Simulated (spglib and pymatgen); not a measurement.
**KTaCl6: a form to analyse**

```
KTaCl6
1.0
    5.97874    -3.10834     0.00000
    5.97874     3.10834     0.00000
   -2.44250     0.00000    11.77319
K Ta Cl
2 2 12
Direct
  0.89823   0.10177   0.25000
  0.10177   0.89823   0.75000
  0.00000   0.50000   0.00000
  0.50000   0.00000   0.50000
  0.32064   0.51868   0.10623
  0.67936   0.48132   0.89377
  0.48132   0.67936   0.39377
  0.51868   0.32064   0.60623
  0.80437   0.62303   0.16728
  0.19563   0.37697   0.83272
  0.37697   0.19563   0.33272
  0.62303   0.80437   0.66728
  0.08859   0.20359   0.53288
  0.91141   0.79641   0.46712
  0.79641   0.91141   0.96712
  0.20359   0.08859   0.03288
```

Give the reciprocal lattice vectors (with 2π) and the volume of the Brillouin zone.

rows in 1/Å:
```
 0.5255  -1.0107   0.1090
 0.5255   1.0107   0.1090
 0.0000   0.0000   0.5337
```

Zone volume 0.5669 Å⁻³.

Reduce the Γ-centred 4×4×2 Monkhorst–Pack mesh by symmetry and time reversal: how many points are left?

14 of 32.

Structure: Materials Project mp-1211251, relaxed with DFT. By spglib and pymatgen, symprec 0.01 Å.
